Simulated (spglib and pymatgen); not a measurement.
```
CELL_PARAMETERS angstrom
      7.37340     0.00000     0.00000
      0.00000     7.08159     0.00000
      0.00000     0.00000     5.58880
ATOMIC_POSITIONS crystal
  Tb 0.96906 0.75000 0.35457
  Tb 0.03094 0.25000 0.64543
  Tb 0.53094 0.25000 0.85457
  Tb 0.46906 0.75000 0.14543
  Ga 0.61638 0.75000 0.64468
  Ga 0.38362 0.25000 0.35532
  Ga 0.88362 0.25000 0.14468
  Ga 0.11638 0.75000 0.85532
  Pd 0.81768 0.55163 0.91160
  Pd 0.18232 0.44837 0.08840
  Pd 0.68232 0.44837 0.41160
  Pd 0.31768 0.55163 0.58840
  Pd 0.31768 0.94837 0.58840
  Pd 0.68232 0.05163 0.41160
  Pd 0.18232 0.05163 0.08840
  Pd 0.81768 0.94837 0.91160
```

Problem. Compute the reciprocal basis b1, b2, b3 (a_i·b_j = 2π δ_ij).

Solution. rows in 1/Å:
```
0.8521  0.0000  0.0000
0.0000  0.8873  0.0000
0.0000  0.0000  1.1242
```

Zone volume 0.8500 Å⁻³.

Problem. How many irreducible k-points remain of a Γ-centred 6×6×8 mesh, with time reversal?

Solution. 80 of 288.

The structure is the DFT-relaxed one (GGA, GGA+U or r2SCAN) of Materials Project entry mp-1188749. (spglib and pymatgen; tolerance 0.01 Å.)
